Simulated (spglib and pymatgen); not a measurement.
CoSnH$_{12}$(OF)$_{6}$: one structure

This cell was written in a non-standard basis with a shifted origin.

```
CELL_PARAMETERS angstrom
     -4.96757     8.60408     0.00000
     -4.96757     2.86803     3.36626
      4.96757    -2.86803     6.73251
ATOMIC_POSITIONS crystal
  Co 0.80576 0.66783 0.10397
  F  0.48394 0.64654 0.53738
  F  0.12758 0.68912 0.67056
  F  0.70742 0.33276 0.34874
  F  0.02924 0.19958 0.76086
  F  0.90410 0.00290 0.85920
  F  0.58228 0.13608 0.44708
  H  0.95904 0.12071 0.06016
  H  0.44432 0.33255 0.91222
  H  0.00251 0.42727 0.90688
  H  0.67217 0.60967 0.27366
  H  0.60901 0.90839 0.30106
  H  0.31073 0.99317 0.80069
  H  0.93935 0.72599 0.93428
  H  0.45573 0.82077 0.71013
  H  0.16720 0.00311 0.29572
  H  0.30079 0.34249 0.40725
  H  0.15579 0.51489 0.49781
  H  0.65248 0.21495 0.14778
  O  0.62804 0.13557 0.04284
  O  0.98348 0.20009 0.16510
  O  0.45461 0.90239 0.81395
  O  0.63233 0.78013 0.22056
  O  0.97919 0.55553 0.98738
  O  0.15691 0.43327 0.39399
  Sn 0.80576 0.16783 0.60397
```

**Question.** Find the space group, the conventional cell and the occupied Wyckoff positions.

**Answer.** Trigonal, point group -3, Pearson symbol hR26; the primitive cell holds 26 atoms. Sites, in one of the equivalent choices of origin:

Space group R-3, hexagonal axes (No. 148); a = 9.9351 Å, b = 9.9351 Å, c = 10.0988 Å, α = 90.00°, β = 90.00°, γ = 120.00°

| atom | site | symmetry | x | y | z |
|---|---|---|---|---|---|
| Co | 3b | -3. | 0.0000 | 0.0000 | 0.5000 |
| Sn | 3a | -3. | 0.0000 | 0.0000 | 0.0000 |
| H | 18f | 1 | 0.0145 | 0.1823 | 0.2884 |
| H | 18f | 1 | 0.1238 | 0.3812 | 0.0729 |
| O | 18f | 1 | 0.1763 | 0.0014 | 0.3848 |
| F | 18f | 1 | 0.0417 | 0.1818 | 0.1152 |

Coordinates from mp-24003 of the Materials Project (computed, not measured). Worked out with spglib and pymatgen to 0.01 Å.
